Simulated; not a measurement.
Input file for the program: R-B3LYP/def2-TZVPP on C2H6O2 (SMILES OCCO), a point of a torsion scan.

Input for the program:
```yaml
crystal:
  periodic: [false, false, false]
  atoms:
    - {symbol: O, position_ang: [1.37206163, -0.37932157, 0.60785820]}
    - {symbol: C, position_ang: [0.52041701, 0.60453507, 0.06471346]}
    - {symbol: C, position_ang: [-0.76254910, -0.03869163, -0.48578220]}
    - {symbol: O, position_ang: [-1.22033692, -1.05340833, 0.36950447]}
    - {symbol: H, position_ang: [1.69986057, -0.93987457, -0.10602980]}
    - {symbol: H, position_ang: [0.27782964, 1.25990725, 0.90473361]}
    - {symbol: H, position_ang: [1.01992672, 1.19180718, -0.71383355]}
    - {symbol: H, position_ang: [-1.55146921, 0.70940838, -0.59266961]}
    - {symbol: H, position_ang: [-0.55574252, -0.47118160, -1.47940160]}
    - {symbol: H, position_ang: [-0.46314750, -1.32823959, 0.90966275]}
basis:
  gaussian:
    orbitals: def2-TZVPP
hamiltonian:
  xc: {name: B3LYP}
scf: {lower_state_search: off}
```

Output:

```
WARN dft: RAYON_NUM_THREADS=2 ignored (pool sized by the plan → 2); use --threads N
Functional definition: B3LYP
these checks for a lower state are left out or cut short: stability, starts, cluster_reference, orbital_swaps, neighbouring_geometries, increment
integrals: 0.10 GiB planned
1016 factors; their error is unknown
mean field: 1.00 GiB planned
mean field evaluation 1: about -6260.0755 eV, gradient 6.7e1 eV
mean field evaluation 2: about -6251.0860 eV, gradient 9.8e1 eV
mean field evaluation 4: about -6268.3561 eV, gradient 4.5e0 eV
mean field evaluation 8: about -6268.3844 eV, gradient 5.3e-2 eV
mean field evaluation 16: about -6268.3844 eV, gradient 2.8e-6 eV
mean field -6268.38439686 eV, -230.3588777211 hartree, gradient 2.8e-6 eV, S^2 0.000000; 0 other end points of the search recorded, 0 dependent functions left out
reference -6268.38463851 eV, -230.3588866016 hartree; 17, 17 occupied and 191, 191 virtual orbitals, 1016 factors
Total energy: -6268.38463851 eV, -230.3588866016 hartree
Checks for a lower state left out: stability, starts, cluster_reference, orbital_swaps, neighbouring_geometries, increment
```

Self-consistency was reached.

Cost: roughly 2.9 core-seconds.
